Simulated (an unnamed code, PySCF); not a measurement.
Al(AsH2)(F)(Me) (CH₅AlAsF), SMILES [CH3][Al]([AsH2])[F]. Atoms are numbered in the order given.

```xyz
9

Al    -1.0035     0.2979     0.2960
As     1.2365    -0.4332    -0.3248
H      1.7018    -0.2907     1.1261
H      1.6242     1.0077    -0.6724
F     -1.6721    -0.4680     1.6278
C     -2.1097     1.5971    -0.6430
H     -3.1078     1.1790    -0.8586
H     -1.6618     1.9342    -1.5914
H     -2.2662     2.4879    -0.0094
```
Charge 0, spin multiplicity 1.

Coordinates come from a B3LYP-D3(BJ)/def2-SVP optimisation. The structure was generated by enumeration; whether it is a known compound was not checked.

Two levels are set side by side: PBE-D3(BJ)/def2-SVP (unnamed code) and B3LYP-D3(BJ)/def2-SVP (unnamed code). Each level has its own optimised geometry; the coordinates shown are those of the second. Frequencies come from the Hessian of PySCF at each geometry. Differences are taken from unrounded values.

| quantity | B3LYP-D3(BJ) |
|---|---|
| mean bond length (Å) | 1.554 |
| bond Al1–As2 (Å) | 2.437 |
| bond Al1–F5 (Å) | 1.675 |
| bond Al1–C6 (Å) | 1.948 |
| bond As2–H3 (Å) | 1.530 |
| bond As2–H4 (Å) | 1.532 |
| bond C6–H7 (Å) | 1.103 |
| bond C6–H8 (Å) | 1.102 |
| bond C6–H9 (Å) | 1.104 |
| highest harmonic wavenumber (cm⁻¹) | 3121 |
| mean harmonic wavenumber (cm⁻¹) | 1115 |
| zero-point energy (kcal/mol) | 33.48 |

Task: What does PBE-D3(BJ) give, and how far is it from B3LYP-D3(BJ)? (The exact figures need the calculation; the answer reports its results.)

Result: 
| quantity | PBE-D3(BJ) | PBE-D3(BJ) minus B3LYP-D3(BJ) |
|---|---|---|
| mean bond length (Å) | 1.563 | 0.009 |
| bond Al1–As2 (Å) | 2.444 | 0.007 |
| bond Al1–F5 (Å) | 1.688 | 0.013 |
| bond Al1–C6 (Å) | 1.955 | 0.007 |
| bond As2–H3 (Å) | 1.541 | 0.011 |
| bond As2–H4 (Å) | 1.543 | 0.011 |
| bond C6–H7 (Å) | 1.110 | 0.007 |
| bond C6–H8 (Å) | 1.109 | 0.007 |
| bond C6–H9 (Å) | 1.111 | 0.007 |
| highest harmonic wavenumber (cm⁻¹) | 3079 | -42 |
| mean harmonic wavenumber (cm⁻¹) | 1087 | -28 |
| zero-point energy (kcal/mol) | 32.64 | -0.84 |

GGA bonds tend to be longer and softer than those of functionals with exact exchange. Differences between two approximate levels are no errors against the true value.
